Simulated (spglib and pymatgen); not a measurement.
```cif
data_P8W4
_chemical_formula_sum 'P8 W4'
_space_group_name_H-M_alt 'Cmc21'
_space_group_IT_number 36
_space_group_name_Hall 'C 2c -2'
_cell_length_a 3.18547
_cell_length_b 11.17111
_cell_length_c 4.98374
_cell_angle_alpha 90.000
_cell_angle_beta 90.000
_cell_angle_gamma 90.000
loop_
_atom_site_label
_atom_site_type_symbol
_atom_site_symmetry_multiplicity
_atom_site_Wyckoff_symbol
_atom_site_fract_x
_atom_site_fract_y
_atom_site_fract_z
_atom_site_occupancy
P1 P 4 a 0.00000 0.06936 0.88271 1
P2 P 4 a 0.00000 0.20046 0.19933 1
W1 W 4 a 0.00000 0.40648 0.00096 1
```

Question: Compute the powder pattern for neutron radiation (λ = 1.5401 Å).

Answer: Simulated powder pattern, neutron, λ = 1.5401 Å (kinematic, ideal powder, no thermal factors, coherent scattering alone; the 30 strongest lines at most, above 1 %, up to 2θ = 90°):

```
2θ (°)  d (Å)  I/Imax (%)    hkl
------  -----  ----------  -----
34.32   2.610          66  (111)
36.85   2.436          43  (041)
39.56   2.276          37  (022)
41.42   2.177         100  (131)
46.95   1.933          32  (112)
48.86   1.862          11  (060)
48.93   1.859          11  (042)
49.79   1.829          19  (150)
52.40   1.744          13  (061)
52.66   1.736          23  (132)
53.29   1.717          17  (151)
57.83   1.593          35  (200)
57.84   1.592          33  (023)
62.17   1.492          18  (062)
62.96   1.475          19  (152)
63.65   1.460          14  (113)
65.33   1.427          11  (170)
66.93   1.396         9.8  (080)
68.30   1.372         6.4  (171)
68.42   1.370          11  (133)
70.57   1.333          30  (241)
72.33   1.305          28  (222)
76.81   1.240         7.7  (063)
76.91   1.238          16  (172)
79.02   1.210          11  (260)
79.08   1.210          11  (242)
81.80   1.176          14  (261)
83.70   1.154          27  (114)
86.24   1.127          27  (191)
86.29   1.126          40  (223)
```

Coordinates from mp-11328 of the Materials Project (computed, not measured). Analysis: spglib and pymatgen, 0.01 Å.
